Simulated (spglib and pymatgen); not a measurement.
Space group Fm-3m (No. 225); a = 6.2915 Å, b = 6.2915 Å, c = 6.2915 Å, α = 90.00°, β = 90.00°, γ = 90.00°

```csv
atom,site,symmetry,x,y,z
Li,8c,-43m,0.2500,0.2500,0.2500
Li,4b,m-3m,0.5000,0.5000,0.5000
Ga,4a,m-3m,0.0000,0.0000,0.0000
```

Task: Expand the sites to the full conventional cell.

Result: 16 atoms, in fractional coordinates:

```csv
atom,x,y,z
Li,0.2500,0.2500,0.2500
Li,0.2500,0.2500,0.7500
Li,0.2500,0.7500,0.2500
Li,0.2500,0.7500,0.7500
Li,0.7500,0.2500,0.2500
Li,0.7500,0.2500,0.7500
Li,0.7500,0.7500,0.2500
Li,0.7500,0.7500,0.7500
Li,0.0000,0.0000,0.5000
Li,0.0000,0.5000,0.0000
Li,0.5000,0.0000,0.0000
Li,0.5000,0.5000,0.5000
Ga,0.0000,0.0000,0.0000
Ga,0.0000,0.5000,0.5000
Ga,0.5000,0.0000,0.5000
Ga,0.5000,0.5000,0.0000
```

Coordinates from mp-976023 of the Materials Project (computed, not measured). (spglib and pymatgen; tolerance 0.01 Å.)
